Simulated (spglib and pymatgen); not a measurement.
Space group P6₃/mmc (No. 194); a = b = 3.9791 Å, c = 9.7743 Å, α = β = 90.00°, γ = 120.00°

```json
[
 {"atom": "La", "site": "2a", "symmetry": "-3m.", "x": "0.0000", "y": "0.0000", "z": "0.0000"},
 {"atom": "I", "site": "2c", "symmetry": "-6m2", "x": "0.3333", "y": "0.6667", "z": "0.2500"}
]
```

Problem. Do the factor-group analysis of the Γ-point phonons.

Solution. Point group 6/mmm, 4 atoms in the primitive cell, 12 modes. Γ = B1g + E2g + 2A2u + B2u + 2E1u + E2u. Acoustic: A2u + E1u. IR active: A2u + E1u. Raman active: E2g. Silent: B1g + B2u + E2u. (Labels as in phonopy's character tables, standard setting.)

Structure: Materials Project mp-22860, relaxed with DFT. Analysis: spglib and pymatgen, 0.01 Å.
